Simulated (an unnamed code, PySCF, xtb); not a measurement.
Gas-phase reaction in SMILES: C1CC12CC2 + 6 [H][H] (H2) -> 5 C (CH4)
Geometries: B3LYP-D3(BJ)/def2-TZVP minima from the unnamed code.
Geometry of the first species:
```xyz
13

C      0.0000     0.0000     0.0000
C     -0.0042     0.7545     1.2698
C     -0.0040    -0.7717     1.2594
C      0.7672     0.0086    -1.2621
C     -0.7590     0.0085    -1.2671
H     -0.9167     1.2536     1.5717
H      0.9063     1.2537     1.5777
H     -0.9164    -1.2750     1.5546
H      0.9065    -1.2748     1.5605
H      1.2695    -0.9007    -1.5682
H      1.2693     0.9221    -1.5558
H     -1.2591    -0.9009    -1.5764
H     -1.2593     0.9220    -1.5641
```
Charge 0, spin multiplicity 1.

Wanted: energy of full hydrogenation (enthalpy at 298 K, with B3LYP-D3(BJ) rigid-rotor harmonic-oscillator terms from PySCF), in kcal/mol. Cores are frozen in the correlated levels unless marked. No spin-orbit coupling. No relativistic terms. CBS marks a two-point X^-3 extrapolation of the correlation energy; Hartree-Fock from the larger set. [CCSD(T)-MP2]/basis is that difference in the basis named.

From measured enthalpies of formation at 298 K: -133.4 kcal/mol (C1CC12CC2 44.3, G2/97 table; [H][H] (H2) 0.0, ATcT 1.112; C (CH4) -17.8, ATcT 1.112). It holds spin-orbit effects, which the calculations lack, and core correlation, which the frozen-core levels lack. This is an older compilation, not checked against later work.

| level | program | energy of full hydrogenation (kcal/mol) | error against measurement |
|---|---|---|---|
| GFN2-xTB | xtb | -137.0 | -3.6 |
| HF/6-31G* | unnamed code | -161.0 | -27.6 |
| HF/cc-pVTZ | unnamed code | -153.5 | -20.1 |
| BLYP-D3(BJ)/def2-TZVPD | unnamed code + dftd3 | -129.3 | 4.1 |
| revPBE/def2-TZVPD | unnamed code | -127.1 | 6.3 |
| PBE0/def2-TZVPD | unnamed code | -135.4 | -2.0 |
| BHLYP-D3(BJ)/def2-TZVPD | unnamed code + dftd3 | -143.6 | -10.2 |
| TPSSh-D4/def2-TZVPD | PySCF + dftd4 | -124.8 | 8.6 |
| M06-2X/def2-TZVPD | PySCF | -124.0 | 9.4 |
| CAM-B3LYP-D4/def2-TZVPD | unnamed code + dftd4 | -138.1 | -4.7 |
| LC-wPBE-D3(BJ)/def2-TZVPD | unnamed code + dftd3 | -131.4 | 2.0 |
| LC-wPBE-D4/def2-TZVPD | unnamed code + dftd4 | -130.6 | 2.8 |
| B2PLYP-D3(BJ)/def2-TZVPD | unnamed code + dftd3 | -133.7 | -0.3 |
| RPA@PBE/cc-pVTZ | unnamed code | -130.8 | 2.6 |
| MP2/6-31G | unnamed code | -132.8 | 0.6 |
| SCS-MP2/aug-cc-pVDZ | unnamed code | -134.2 | -0.8 |
| SCS-MP2/cc-pVTZ | unnamed code | -133.2 | 0.2 |
| CCSD(T)/STO-3G | unnamed code | -139.2 | -5.8 |
| CCSD(T)/6-31G* | unnamed code | -120.6 | 12.8 |
| CCSD(T)/cc-pVDZ | unnamed code | -135.3 | -1.9 |
| RI-MP2/CBS(cc-pVTZ,cc-pVQZ)+[CCSD(T)-MP2]/cc-pVTZ | unnamed code | -134.0 | -0.6 |
